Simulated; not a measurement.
## Functionals side by side, with their cost (level): BaLa2Cl8 (P1, 11 atoms in the cell)

Cell: a = 7.8280 Å, b = 7.8280 Å, c = 5.5198 Å, α = 97.28°, β = 97.28°, γ = 111.29°.

Program: an electronic-structure code, default PAW files; each row names its functional.

Base settings: basis.ecutwfc = 30.9 Ry; kpoints.mp_grid.grid = 2 2 3; hamiltonian.xc = pbe0; hamiltonian.pseudopotentials = {kind: paw}, with the files named one by one; scf.occupations.method = gaussian; scf.occupations.width = 0.0015 Ry.

Differences are taken from PBE0, a reference of convenience: it is no measurement, and no ranking of the functionals follows. Where a row names another cutoff or potentials, its difference holds that change too.

Core times come from one kind of shared machine and are given to one figure; runs under 30 s give none.

The starting cell comes from a database of computed structures (which also holds hypothetical and non-ambient phases and stackings), without a prior relaxation at this level. Its atoms were displaced at random from the sites of space group no. 12. The program's pressure includes its estimate of the finite-basis (Pulay) stress.

```csv
level,gap on the mesh less reference (eV),pressure less reference (GPa),largest difference in the force on any atom (eV/Å),core time / reference (rough)
"PBEsol (hamiltonian.pseudopotentials: {kind: paw}, with the files named one by one → {kind: paw} (the program's default PAW files))",-2.677,-1.77,0.063,–
HSE06,-0.751,0.06,0.006,1.0
PBE0,0.000,0.00,0.000,1
```

PBEsol (hamiltonian.pseudopotentials: {kind: paw}, with the files named one by one → {kind: paw} (the program's default PAW files)) ran in under 30 s, against roughly 600 s for PBE0.

Keys are those of the program.
